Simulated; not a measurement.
# OH on Al(110): change of the work function, part 3 of 5

Aim: the work function of Al(110) at several coverages of OH (longbridge site), and the dipole that each adsorbate carries.

Plane-wave DFT, PBE, built-in PAW (the session's first sound run).

So far, work function, upper face (eV): step 2 (the clean slab) 3.99; step 3 (47 atoms, coverage 0.111 ML, cell 3x3) 3.60.

### Step 4. Adsorbate added, k-mesh 4×5×1, coverage 0.25 ML

System of this step: OH/Al(110). The cell holds 22 atoms: 20 Al, 1 O and 1 H. Its edges and angles: a = 8.100 Å, b = 5.728 Å, c = 25.115 Å, α = 90.0°, β = 90.0°, γ = 90.0°. Vacuum lies along c.

Another coverage, to see how the dipoles act on each other as their distance changes.

input.yaml reads:

```yaml
crystal:
  lattice:
    - [8.1, 0.0, 0.0]
    - [0.0, 5.7275649276, 0.0]
    - [0.0, 0.0, 25.1145817776]
  atoms:
    - { symbol: Al, position: [0.0, 0.0, 0.3583575502] }
    - { symbol: Al, position: [0.25, 0.25, 0.4153718873] }
    - { symbol: Al, position: [0.0, 0.0, 0.4712208211] }
    - { symbol: Al, position: [0.25, 0.25, 0.5299924857] }
    - { symbol: Al, position: [0.0, 0.0, 0.5827125415] }
    - { symbol: Al, position: [0.0, 0.5, 0.3583575502] }
    - { symbol: Al, position: [0.25, 0.75, 0.4153718873] }
    - { symbol: Al, position: [0.0, 0.5, 0.4712208211] }
    - { symbol: Al, position: [0.25, 0.75, 0.5299924857] }
    - { symbol: Al, position: [0.0, 0.5, 0.5827125415] }
    - { symbol: Al, position: [0.5, 0.0, 0.3583575502] }
    - { symbol: Al, position: [0.75, 0.25, 0.4153718873] }
    - { symbol: Al, position: [0.5, 0.0, 0.4712208211] }
    - { symbol: Al, position: [0.75, 0.25, 0.5299924857] }
    - { symbol: Al, position: [0.5, 0.0, 0.5827125415] }
    - { symbol: Al, position: [0.5, 0.5, 0.3583575502] }
    - { symbol: Al, position: [0.75, 0.75, 0.4153718873] }
    - { symbol: Al, position: [0.5, 0.5, 0.4712208211] }
    - { symbol: Al, position: [0.75, 0.75, 0.5299924857] }
    - { symbol: Al, position: [0.5, 0.5, 0.5827125415] }
    - { symbol: O, position: [0.25, 0.0, 0.6026212943] }
    - { symbol: H, position: [0.25, 0.0, 0.6416424498] }
kpoints:
  mp_grid: { grid: [4, 5, 1] }
hamiltonian:
  xc: pbe
scf:
  occupations: { method: fermi_dirac, width: 0.1 }
  convergence: { dr2_threshold: 1.0e-08 }
efield:
  axis: 3
  dipole_correction: true
  ramp_position: 0.97
  ramp_width: 0.06
relax:
  f_tol: 0.02
  max_steps: 60
  constraints: [{ sites: [0, 1, 5, 6, 10, 11, 15, 16] }]
output:
  bader: true
  dos: { projected: true, e_range: [-8, 4] }
  write_potential: true
  write_density: true
  volumetric_format: npy
  elf: true
```

Command:

```console
$ dft run input.yaml --threads 4 --pin off --max-ram 6144MiB --backend cpu --events-out ev --progress --plain --runs-dir out
```

Numbers of over 12 decimals in the logs are rounded to 6 here.

Output:

```text
[...]
Crystal: 22 atoms, lattice volume = 1165.148 Å³
Basis set: ecut = 420 eV, 22823 PW (Γ), exchange–correlation on 120×80×360 points (8 copies of the dense FFT grid, shifted against one another)
Bands: 56, of which v1, the nominal top of the filled ones, is band 34 counted from 1 (33 counted from 0)
Symmetry: 4 space group operations
[...]
k-points: 9 of 20
[...]
SCF iter   1: F=—  HF=-11327.639264 eV  |F-HF|=—  |Δ(HF+E_count)|=         —  Δρ=1.34e-3  dr2=1.15e-1  ethr=1.77e-3  p=0.034 e·Å  D=5.31e-3 V/Å  ΔV_dip=-0.13 eV  dr2_dipole=4.48e-2  V_vac-E_F(+/−)=3.79/3.93 eV  ⟨swp⟩=14.9  Hψ=3420  notcnv=0  defer=2
[...]
SCF iter   8: F=-11327.633695 eV  HF=-11327.633695 eV  |F-HF|=6.53e-9  |Δ(HF+E_count)|=   4.86e-8  Δρ=2.65e-7  dr2=1.32e-9  ethr=1.49e-11  p=0.146 e·Å  D=2.26e-2 V/Å  ΔV_dip=-0.57 eV  dr2_dipole=3.27e-11  V_vac-E_F(+/−)=3.45/4.02 eV  ⟨swp⟩=21.0  Hψ=3709  notcnv=0
SCF 1 converged in 8 iterations: F = -11327.633695 eV  dr2 = 1.32e-9
[...]
relax step   1: F+E_penalty+E_count = -11327.63369467 eV  Δ(F+E_penalty+E_count) = +0.000e0 eV  max|allowed force component| = 1.123e0 eV/Å  Δτ_max = 0.0000 Å  (8 SCF iters, accepted)
[...]
SCF iter   8: F=-11327.851278 eV  HF=-11327.851278 eV  |F-HF|=7.60e-9  |Δ(HF+E_count)|=   7.50e-8  Δρ=3.04e-7  dr2=1.97e-9  ethr=1.49e-11  p=0.154 e·Å  D=2.39e-2 V/Å  ΔV_dip=-0.60 eV  dr2_dipole=5.27e-15  V_vac-E_F(+/−)=3.42/4.02 eV  ⟨swp⟩=17.2  Hψ=3639  notcnv=0
SCF 2 converged in 8 iterations: F = -11327.851278 eV  dr2 = 1.97e-9
[...]
relax step   2: F+E_penalty+E_count = -11327.85127768 eV  Δ(F+E_penalty+E_count) = -2.176e-1 eV  max|allowed force component| = 1.075e0 eV/Å  Δτ_max = 0.1419 Å  (8 SCF iters, accepted)
[...]
SCF iter   8: F=-11328.117731 eV  HF=-11328.117731 eV  |F-HF|=1.43e-8  |Δ(HF+E_count)|=   1.49e-7  Δρ=3.98e-7  dr2=3.16e-9  ethr=1.49e-11  p=0.162 e·Å  D=2.51e-2 V/Å  ΔV_dip=-0.63 eV  dr2_dipole=4.05e-11  V_vac-E_F(+/−)=3.40/4.03 eV  ⟨swp⟩=16.8  Hψ=3753  notcnv=0
SCF 3 converged in 8 iterations: F = -11328.117731 eV  dr2 = 3.16e-9
[...]
relax step   3: F+E_penalty+E_count = -11328.11773056 eV  Δ(F+E_penalty+E_count) = -2.665e-1 eV  max|allowed force component| = 7.527e-1 eV/Å  Δτ_max = 0.1991 Å  (8 SCF iters, accepted)
[...]
relax step   4: F+E_penalty+E_count = -11328.41802361 eV  Δ(F+E_penalty+E_count) = -3.003e-1 eV  max|allowed force component| = 5.896e-1 eV/Å  Δτ_max = 0.1974 Å  (8 SCF iters, accepted)
[...]
relax step   5: F+E_penalty+E_count = -11328.66640515 eV  Δ(F+E_penalty+E_count) = -2.484e-1 eV  max|allowed force component| = 2.296e-1 eV/Å  Δτ_max = 0.1955 Å  (8 SCF iters, accepted)
[...]
relax step   6: F+E_penalty+E_count = -11328.77484587 eV  Δ(F+E_penalty+E_count) = -1.084e-1 eV  max|allowed force component| = 2.418e-1 eV/Å  Δτ_max = 0.2000 Å  (8 SCF iters, accepted)
[...]
relax step   7: F+E_penalty+E_count = -11328.78138482 eV  Δ(F+E_penalty+E_count) = -6.539e-3 eV  max|allowed force component| = 1.084e-1 eV/Å  Δτ_max = 0.0467 Å  (7 SCF iters, accepted)
SCF iter   1: F=—  HF=-11328.781524 eV  |F-HF|=—  |Δ(HF+E_count)|=         —  Δρ=1.32e-4  dr2=5.43e-4  ethr=8.28e-6  p=0.233 e·Å  D=3.62e-2 V/Å  ΔV_dip=-0.91 eV  dr2_dipole=6.18e-5  V_vac-E_F(+/−)=3.10/4.01 eV  ⟨swp⟩=2.0  Hψ=1148  notcnv=0  defer=5
[...]
SCF iter   6: F=-11328.781762 eV  HF=-11328.781762 eV  |F-HF|=6.43e-9  |Δ(HF+E_count)|=   6.09e-8  Δρ=2.96e-7  dr2=1.65e-9  ethr=1.49e-11  p=0.233 e·Å  D=3.62e-2 V/Å  ΔV_dip=-0.91 eV  dr2_dipole=8.53e-12  V_vac-E_F(+/−)=3.10/4.00 eV  ⟨swp⟩=11.8  Hψ=3337  notcnv=0
SCF 8 converged in 6 iterations: F = -11328.781762 eV  dr2 = 1.65e-9
relax step   8: F+E_penalty+E_count = -11328.78176210 eV  Δ(F+E_penalty+E_count) = -3.773e-4 eV  max|allowed force component| = 1.520e-3 eV/Å  Δτ_max = 0.0084 Å  (6 SCF iters, accepted)
[...]
SCF converged after 6 iterations
Free energy (F): -11328.781762 eV
[...]
Internal energy: -11328.505826 eV  (E = F + TS)
E sigma→0 (E₀):  -11328.643794 eV
Entropy (-TS):   -0.275936 eV (-12.543 meV/atom)
Fermi energy:    -0.140807 eV
Dipole field:    D = 0.036168 V/Å  (p = 0.232886 e·Å, saw-weighted, corrected)
Work function:   Φ+ = 3.0966 eV   Φ− = 4.0050 eV
[...]
--- Forces (eV/Å), atoms counted from 1 ---
  atom   1  Al    -0.03250838     0.00000000     0.23465172
  atom   2  Al     0.00000000    -0.04344901    -0.24690116
  atom   3  Al    -0.00084215     0.00000000     0.00015506
  atom   4  Al    -0.00000000     0.00072073    -0.00151975
  atom   5  Al    -0.00096484     0.00000000     0.00090745
  atom   6  Al    -0.01600466     0.00000000     0.21097484
  atom   7  Al     0.00000000     0.04344901    -0.24690116
  atom   8  Al    -0.00029465     0.00000000     0.00066717
  atom   9  Al     0.00000000    -0.00072073    -0.00151975
  atom  10  Al     0.00024076     0.00000000     0.00012843
  atom  11  Al     0.03250838    -0.00000000     0.23465172
  atom  12  Al     0.00000000    -0.09050029    -0.19857949
  atom  13  Al     0.00084215    -0.00000000     0.00015506
  atom  14  Al    -0.00000000    -0.00089619    -0.00077582
  atom  15  Al     0.00096484    -0.00000000     0.00090745
  atom  16  Al     0.01600466    -0.00000000     0.21097484
  atom  17  Al     0.00000000     0.09050029    -0.19857949
  atom  18  Al     0.00029465    -0.00000000     0.00066717
  atom  19  Al     0.00000000     0.00089619    -0.00077582
  atom  20  Al    -0.00024076    -0.00000000     0.00012843
  atom  21  O     -0.00000000     0.00000000     0.00145494
  atom  22  H      0.00000000     0.00000000    -0.00085430
  max |Σ_I F_I| component: 1.75e-5 eV/Å
--- Band table (eV; the first three rows and the last of 9) ---
  k-point 0: bands = [... 30 lower, -1.2645, -0.8878, -0.8675, -0.8084, -0.0647, 0.2844, 0.3994, 0.5733, ... 18 higher]
  k-point 1: bands = [... 30 lower, -0.7875, -0.7128, -0.6288, -0.5928, -0.1465, -0.0118, 0.1306, 0.1870, ... 18 higher]
  k-point 2: bands = [... 30 lower, -0.2825, -0.2050, -0.1759, -0.0453, 0.1080, 0.4407, 0.5290, 0.6797, ... 18 higher]
  k-point 8: bands = [... 30 lower, -1.0891, -0.8441, -0.2194, 0.0374, 0.2171, 0.3605, 0.5527, 0.5737, ... 18 higher]
--- Relaxed structure (8 steps of the walk, 8 accepted, 0 SCFs on fresh bases) ---
  F+E_penalty+E_count = -11328.78176210 eV   max|allowed force component| = 1.520e-3 eV/Å
  atoms:
    - { symbol: Al, position: [0.0, 0.0, 0.3583575502] }
    - { symbol: Al, position: [0.250000, 0.25, 0.415372] }
    - { symbol: Al, position: [-0.00614352, 0, 0.473295] }
    - { symbol: Al, position: [0.250000, 0.255597, 0.523972] }
    - { symbol: Al, position: [0.057790, 0, 0.595164] }
    - { symbol: Al, position: [0.0, 0.5, 0.3583575502] }
    - { symbol: Al, position: [0.250000, 0.75, 0.415372] }
    - { symbol: Al, position: [-0.010197, 0.5, 0.472072] }
    - { symbol: Al, position: [0.250000, 0.744403, 0.523972] }
    - { symbol: Al, position: [0.00729595, 0.5, 0.582398] }
    - { symbol: Al, position: [0.500000, 0.0, 0.3583575502] }
    - { symbol: Al, position: [0.750000, 0.25, 0.415372] }
    - { symbol: Al, position: [0.506144, 0, 0.473295] }
    - { symbol: Al, position: [0.750000, 0.239898, 0.535768] }
    - { symbol: Al, position: [0.442210, 0, 0.595164] }
    - { symbol: Al, position: [0.500000, 0.5, 0.3583575502] }
    - { symbol: Al, position: [0.750000, 0.75, 0.415372] }
    - { symbol: Al, position: [0.510197, 0.5, 0.472072] }
    - { symbol: Al, position: [0.750000, 0.760102, 0.535768] }
    - { symbol: Al, position: [0.492704, 0.5, 0.582398] }
    - { symbol: O, position: [0.250000, 0, 0.641197] }
    - { symbol: H, position: [0.250000, 0, 0.679807] }
--- Bader charges: 22 sites ---
  site symbol  charge [e]  shift [e]
     0     Al      0.0418     0.0000
     1     Al     -0.0049     0.0002
     2     Al     -0.0306     0.0000
     3     Al     -0.1642     0.0004
     4     Al      0.6303     0.0003
     5     Al      0.0592     0.0001
     6     Al     -0.0049     0.0002
     7     Al     -0.0783     0.0004
     8     Al     -0.1641     0.0004
     9     Al     -0.0435     0.0003
    10     Al      0.0418     0.0000
    11     Al     -0.0180     0.0000
    12     Al     -0.0306     0.0000
    13     Al      0.0865     0.0000
    14     Al      0.6303     0.0003
    15     Al      0.0592     0.0001
    16     Al     -0.0180     0.0000
    17     Al     -0.0783     0.0004
    18     Al      0.0865     0.0000
    19     Al     -0.0435     0.0003
    20      O     -1.5278     0.0030
    21      H      0.5712     0.0021
  estimated error of the sums over rays = 5.0e-4 e
```

Run time: 3.5 min. Hardware: 4 threads of Arm Neoverse V1, shared host; peak memory 1.9 GiB.

This run has no spin polarisation although its electron count is odd.

Relaxation path:

```tsv
step	energy less that of the first step (eV)	largest force component (eV/Å)
1	0.0000	1.1228
2	-0.2176	1.0752
3	-0.4840	0.7527
4	-0.7843	0.5896
5	-1.0327	0.2296
6	-1.1412	0.2418
7	-1.1477	0.1084
8	-1.1481	0.0015
```

The run keeps the 4 symmetry operations that it works with, so distortions that break them were not tested.

The atoms that moved most (Å):

```tsv
atom	dx	dy	dz	length
O21	0.000	0.000	0.969	0.969
H22	0.000	0.000	0.958	0.958
Al5	0.468	0.000	0.313	0.563
Al15	-0.468	0.000	0.313	0.563
Al19	0.000	0.058	0.145	0.156
Al14	0.000	-0.058	0.145	0.156
Al4	0.000	0.032	-0.151	0.155
Al9	0.000	-0.032	-0.151	0.155
```

Final coordinates:

```xyz
22
Lattice="8.1000 0.0000 0.0000 0.0000 5.7276 0.0000 0.0000 0.0000 25.1146" Properties=species:S:1:pos:R:3
Al    0.0000    0.0000    9.0000
Al    2.0250    1.4319   10.4319
Al   -0.0498    0.0000   11.8866
Al    2.0250    1.4639   13.1593
Al    0.4681    0.0000   14.9473
Al    0.0000    2.8638    9.0000
Al    2.0250    4.2957   10.4319
Al   -0.0826    2.8638   11.8559
Al    2.0250    4.2636   13.1593
Al    0.0591    2.8638   14.6267
Al    4.0500    0.0000    9.0000
Al    6.0750    1.4319   10.4319
Al    4.0998    0.0000   11.8866
Al    6.0750    1.3740   13.4556
Al    3.5819    0.0000   14.9473
Al    4.0500    2.8638    9.0000
Al    6.0750    4.2957   10.4319
Al    4.1326    2.8638   11.8559
Al    6.0750    4.3535   13.4556
Al    3.9909    2.8638   14.6267
O     2.0250    0.0000   16.1034
H     2.0250    0.0000   17.0731
```

Numbers from this step:

```
energy at zero smearing        : -11328.6438 eV
work function, upper face      : 3.097 eV
work function, lower face      : 4.005 eV
dipole along the normal        : 0.2329 e·Å
step between the vacuum levels : -0.9083 eV
```

The density of states has structure finer than the step of the table below, so its rows give means over 0.25 eV, whole bins alone (the curve runs from -8 to 1.98 eV). Peaks (eV: height): -3.700: 18.1, -1.980: 16.7, -1.800: 17.7, 0.450: 18.5, 0.810: 18.4, 0.900: 17.9, 1.290: 24.2.

Density of states against energy, zero at the Fermi level; means over each step:

energy (eV), density of states (states/eV a cell) and a bar from the least value:
```
    -7.75        4.9 ##
    -7.50        5.5 ####
    -7.25        4.3 
    -7.00        6.5 #######
    -6.75        4.7 #
    -6.50        5.3 ###
    -6.25        6.1 ######
    -6.00        5.9 #####
    -5.75        5.7 ####
    -5.50        7.3 #########
    -5.25        8.7 ##############
    -5.00        8.1 ############
    -4.75        6.6 #######
    -4.50        4.7 #
    -4.25        7.8 ###########
    -4.00        5.9 #####
    -3.75        8.8 ##############
    -3.50        4.3 
    -3.25        9.1 ###############
    -3.00        7.7 ###########
    -2.75        4.6 #
    -2.50        9.1 ###############
    -2.25       10.2 ##################
    -2.00       11.8 #######################
    -1.75        8.9 ##############
    -1.50        4.5 #
    -1.25        9.8 #################
    -1.00        9.6 ################
    -0.75        9.4 ################
    -0.50        7.7 ###########
    -0.25        6.9 ########
     0.00        7.4 ##########
     0.25        7.5 ##########
     0.50       13.8 #############################
     0.75       14.1 ##############################
     1.00       11.6 ######################
     1.25       11.0 ####################
     1.50        9.2 ###############
     1.75       10.1 ##################
```

Projected DOS per atom over height of the atomic layer and energy from the Fermi level. Layers: Al4 Al4 Al4 Al4 Al4 O H from below.

Values in states/eV, 22 rows by 7 columns, each cell a mean:
```
0.58 0.35 0.38 0.34 0.59 0.09 0.06
0.50 0.42 0.44 0.39 0.49 0.09 0.03
0.76 0.55 0.53 0.58 0.67 0.10 0.03
0.65 0.46 0.44 0.45 0.63 0.06 0.01
0.46 0.27 0.25 0.28 0.41 0.05 0.01
0.52 0.31 0.26 0.33 0.46 0.07 0.01
0.49 0.43 0.50 0.43 0.47 0.08 0.00
0.41 0.23 0.32 0.25 0.37 0.06 0.00
0.62 0.43 0.45 0.46 0.60 0.21 0.01
0.48 0.46 0.45 0.48 0.44 0.14 0.00
0.32 0.26 0.24 0.26 0.30 0.10 0.00
0.49 0.39 0.29 0.39 0.45 0.23 0.01
0.32 0.38 0.36 0.40 0.25 0.20 0.00
0.30 0.38 0.37 0.34 0.27 0.45 0.01
0.28 0.24 0.22 0.27 0.21 0.82 0.01
0.31 0.35 0.33 0.36 0.28 1.83 0.01
0.28 0.37 0.27 0.36 0.25 0.74 0.01
0.25 0.33 0.25 0.33 0.23 0.36 0.01
0.19 0.31 0.28 0.29 0.19 0.67 0.00
0.16 0.21 0.21 0.20 0.24 1.47 0.01
0.13 0.21 0.22 0.20 0.19 0.80 0.01
0.16 0.27 0.33 0.26 0.15 0.22 0.02
```
Columns: height of the atomic layer (Å) from 9 to 17.1 (not evenly spaced); rows upwards: energy from the Fermi level (eV) from -7.96 to 1.95.

Valence density in the ca plane at fractional y = 0.000, with atoms of Al and O and H within 0.2 Å of it. It is the smooth field of the valence electrons, not physical close to the nuclei.

Ten steps, logarithmic in the rise over the least value, from '0' (0.0 e/Å³) to '9' (6.2 e/Å³), each cell a mean:
```
21223332112222222222210000000000000000000000
22233333222322222222100000000000000000000000
22333333333322222211100000000000000000000000
22223322222233222110000000000000000000000000
11222322222233322110000000000000000000000000
11222322222233322100000000000000000000000000
12222322222233322110000000000000000000000000
22233333222222222111000000000000000000000000
22333333323322222221100000000000000000000000
22233333212322222222110000000000000000000000
11123332111222222222210000000000000000000000
21223332212222222112210000000000000000000000
22233233222322332112221000000000000000000000
22333222333322332223442100000000000000000000
12223222222223333235775321000000000000000000
11223322222223322247998642000000000000000000
11223322222223322247998752000000000000000000
12223222222223332246886531000000000000000000
22233222222222333234554210000000000000000000
22333233333322332123332100000000000000000000
22233333222322222112211000000000000000000000
11123332111222222112210000000000000000000000
```
Columns run along c (16.0 Å, from fractional 0.34 to 0.98 of the cell), rows up along a (8.1 Å). Atoms in or near the plane, at fractional coordinates: Al at (0.36, 0.00), Al at (0.47, 0.99), Al at (0.60, 0.06), Al at (0.36, 0.50), Al at (0.47, 0.51), Al at (0.60, 0.44), O at (0.64, 0.25), H at (0.68, 0.25).

ELF in the ca plane at fractional y = 0.000, with atoms of Al and O and H within 0.2 Å of it. It is the smooth field of the valence electrons, not physical close to the nuclei.

Ten even steps from '0' (0.00) to '9' (0.97), each cell a mean:
```
12146663010454455568864100000000000000000000
43466665213664446778764200000000000000000000
66666566545665544555542100000000000000000000
55556555444566654322210000000000000000000000
23455554323467764210000000000000000000000000
23455553222467775210000000000000000000000000
34555554333467764211100000000000000000000000
66666555555666554444321000000000000000000000
65666666435665445677753100000000000000000000
21256664101564346778864200000000000000000000
24135663120454443236753100000000000000000000
22146664111554541212431000000000000000000000
43466665324655651211321000000000000000000000
66666555555555673015653210000000000000000000
45566554444455665147876664100000000000000000
23456543223345663147658998300000000000000000
23456543222345653147548998410000000000000000
34556543333445664148877886200000000000000000
66666555445555674127874332000000000000000000
65666565545655662003432100000000000000000000
21256665112565540221321000000000000000000000
25135663120454441113542100000000000000000000
```
Columns run along c (16.0 Å, from fractional 0.34 to 0.98 of the cell), rows up along a (8.1 Å). Atoms in or near the plane, at fractional coordinates: Al at (0.36, 0.00), Al at (0.47, 0.99), Al at (0.60, 0.06), Al at (0.36, 0.50), Al at (0.47, 0.51), Al at (0.60, 0.44), O at (0.64, 0.25), H at (0.68, 0.25).

Electrostatic potential energy in the ca plane at fractional y = 0.000, with atoms of Al and O and H within 0.2 Å of it. With pseudopotentials it is smooth inside the atoms' cores, unlike the true potential.

Values in eV, 12 rows by 16 columns, each cell a mean:
```
-14  -8  -9 -14  -6  -2 -11  -2   3   3   3   3   3   3   3   3
 -5  -1  -1  -7   0   1   2   3   3   3   3   3   3   3   3   3
  2   0   0   2   0   0   3   3   3   3   3   3   3   3   3   3
  1   0   0   1   0   0   3   3   3   3   3   3   3   3   3   3
-10  -2  -3 -12  -2   1   0   2   3   3   3   3   3   3   3   3
-11  -9 -10 -11  -7  -4 -14  -4   3   3   3   3   3   3   3   3
-14  -8  -8 -15  -5  -9  -9 -10   2   3   3   3   3   3   3   3
 -5  -1  -1  -4   0  -5 -15  -8   0   2   3   3   3   3   3   3
  2   0   0   1   0   0  -4 -19 -16  -1   3   3   3   3   3   3
  1   0   0   1   0  -1  -6 -16 -11   0   3   3   3   3   3   3
-11  -2  -2  -9  -1  -7 -15  -7   1   2   3   3   3   3   3   3
-11  -9  -9 -12  -7  -9 -11  -9   2   3   3   3   3   3   3   3
```
Columns run along c (16.0 Å, from fractional 0.34 to 0.98 of the cell; values clipped at the 3rd and 97th percentile), rows up along a (8.1 Å). Atoms in or near the plane, at fractional coordinates: Al at (0.36, 0.00), Al at (0.47, 0.99), Al at (0.60, 0.06), Al at (0.36, 0.50), Al at (0.47, 0.51), Al at (0.60, 0.44), O at (0.64, 0.25), H at (0.68, 0.25).

The relaxation took 8 steps and lowered the energy by 1.1 eV; the largest force on the free atoms ends at 0.0015 eV/Å.

By hand: a sheet of dipoles makes a step −p/(ε₀A) in the electron's potential. With e/ε₀ = 180.95 V·Å, p = 0.2329 e·Å and A = 46.39 Å², that is −180.95 × (0.2329) / 46.39 = -0.908 eV, and the two vacuum levels of the run differ by -0.908 eV.

The covered face has 3.10 eV, -0.90 eV against the clean one; the bare back face has moved by +0.01 eV, a measure of how thin the slab is.

[end of part 3 of 5]

[Logs are printed without paths, hosts, clocks, repeated set-up lines and the standing remarks that a program may print on its own settings, such as how far it seeks lower states.]

[Hosts, paths, dates, database ids (printed as entryN), source tags and the programs' standing remarks are cut or masked in the printed files.]

[Maps of the electrostatic potential energy from the program leave out the sawtooth potential of an applied field or a dipole correction, so their vacuum need not be flat; planar profiles and work functions include it.]

[The density of states shown here was stored with 400 of the rows of the run's finer table, so its peaks can read low, often by over a quarter, or be missed, and its means over a window can be off by a tenth or more.]
